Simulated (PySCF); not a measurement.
Gas-phase reaction: AlH₃.NH₃ + 6 Cl ⇌ AlCl₃.NH₃ + 3 HCl

Energies from PySCF, thermal terms from the rigid-rotor harmonic-oscillator model, ideal gas at 1 bar. † marks an energy on the PBE0/def2-TZVP geometry and frequencies; other levels use their own. MP2 freezes the core. Open shells (unrestricted): Cl (multiplicity 2, electronic degeneracy 6); the rest are closed-shell singlets. Spin-orbit splitting is ignored; it lowers the true energy and changes the entropy of Cl. Adducts (AlH₃.NH₃, AlCl₃.NH₃) have no counterpoise correction, and HF, PBE, BLYP, B3LYP and PBE0 lack dispersion. AlH₃.NH₃: computed as isolated molecules; such fragments, hydroxides, amides, oligomers or adducts are transient or little studied in the gas. MP2 isn't extrapolated to the basis-set limit; its ΔH°(298 K) is -1677.4 kJ in def2-SVP and -1817.2 kJ in def2-TZVPP. The harmonic model lacks anharmonicity and excited electronic states, which grow with temperature; levels with a mode under 35 cm⁻¹ are left out. Soft modes under 120 cm⁻¹ make the harmonic entropy rough for AlCl₃.NH₃.

```json
[
 {"level": "BLYP/def2-TZVP†", "ΔE electronic, kJ": "-1670", "ΔH°(298 K), kJ": "-1658", "ΔS°(298 K), J/K": "-347", "ΔG°(1400 K), kJ": "-1160"},
 {"level": "M06-2X/def2-TZVP†", "ΔE electronic, kJ": "-1790", "ΔH°(298 K), kJ": "-1778", "ΔS°(298 K), J/K": "-347", "ΔG°(1400 K), kJ": "-1280"},
 {"level": "MP2/def2-SVP†", "ΔE electronic, kJ": "-1690", "ΔH°(298 K), kJ": "-1677", "ΔS°(298 K), J/K": "-347", "ΔG°(1400 K), kJ": "-1179"},
 {"level": "PBE/def2-SVP", "ΔE electronic, kJ": "-1775", "ΔH°(298 K), kJ": "-1764", "ΔS°(298 K), J/K": "-348", "ΔG°(1400 K), kJ": "-1265"},
 {"level": "r2SCAN/def2-TZVP†", "ΔE electronic, kJ": "-1788", "ΔH°(298 K), kJ": "-1776", "ΔS°(298 K), J/K": "-347", "ΔG°(1400 K), kJ": "-1278"},
 {"level": "LDA/def2-TZVP†", "ΔE electronic, kJ": "-2031", "ΔH°(298 K), kJ": "-2018", "ΔS°(298 K), J/K": "-347", "ΔG°(1400 K), kJ": "-1520"}
]
```
ΔH° is lowest at LDA/def2-TZVP† and highest at BLYP/def2-TZVP†. No reference value is set beside these.
